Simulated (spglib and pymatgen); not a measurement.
**CeTe: one structure**

```yaml
crystal:
  lattice:
    - [0.00000, 3.21312, 3.21312]
    - [3.21312, 0.00000, 3.21312]
    - [3.21312, 3.21312, 0.00000]
  atoms:
    - { symbol: Ce, position: [0.00000, 0.00000, 0.00000] }
    - { symbol: Te, position: [0.50000, 0.50000, 0.50000] }
```

Write the same structure as an XYZ file.


```xyz
2
Lattice="0.0000 3.2131 3.2131 3.2131 0.0000 3.2131 3.2131 3.2131 0.0000" Properties=species:S:1:pos:R:3 pbc="T T T"
Ce     0.0000     0.0000     0.0000
Te     3.2131     3.2131     3.2131
```

Structure: Materials Project mp-1525, relaxed with DFT. (spglib and pymatgen; tolerance 0.01 Å.)
